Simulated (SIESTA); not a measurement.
Band structure of TiMo (P1, 2 atoms in the cell).

```xyz
2
Lattice="1.5936 -2.3604 0.0000 1.5936 2.3604 0.0000 0.0000 0.0000 4.2507" Properties=species:S:1:pos:R:3 pbc="T T T"
Ti     1.5917    -0.0039     2.1112
Mo     0.0019     0.0039     0.0142
```

Level of theory: GGA PBEsol, numerical atomic orbitals DZP, PseudoDojo PBEsol standard norm-conserving potentials (rewritten from UPF to PSML) (SIESTA 5.4.2).

Settings: XC.functional = GGA; XC.authors = PBEsol; potentials = PseudoDojo PBEsol standard; PAO.BasisSize = DZP; PAO.EnergyShift = 0.01 Ry; MeshCutoff = 300 Ry; kgrid.MonkhorstPack = 10 10 6; OccupationFunction = MP; OccupationMPOrder = 0; ElectronicTemperature = 0.136 eV; MaxSCFIterations = 150; SCF.Mixer.Method = Broyden; SCF.Mixer.Weight = 0.25; SCF.Mixer.History = 8.

The starting cell comes from a database of computed structures (which also holds hypothetical and non-ambient phases and stackings), without a prior relaxation at this level. Its atoms were displaced at random from the sites of space group no. 65. Spin polarisation is off. Values carry the incompleteness of an atom-centred basis.

Levels in eV from the Fermi level, bands 10 to 15:
```tsv
point	10	11	12	13	14	15
Γ	-3.80	-1.76	-0.50	-0.04	1.04	2.29
X	-2.78	-2.41	-1.80	-0.54	2.03	2.84
S	-1.93	-1.77	-1.34	-0.26	0.15	1.64
R	-3.72	-1.84	-1.22	1.62	2.11	2.60
A	-1.92	-1.78	-1.47	-1.10	-0.62	3.04
Z	-3.79	-1.29	-0.39	0.34	0.92	1.20
Y	-3.57	-3.26	-1.88	1.05	3.19	3.63
X1	-2.78	-2.41	-1.80	-0.54	2.03	2.84
A1	-1.92	-1.78	-1.47	-1.10	-0.62	3.04
T	-2.79	-1.55	-1.14	0.07	1.10	1.29
```

Bands cross the Fermi level along this path, so the cell is metallic at this level.

Higher empty bands are left out: an atom-centred basis made for the valence describes them poorly.
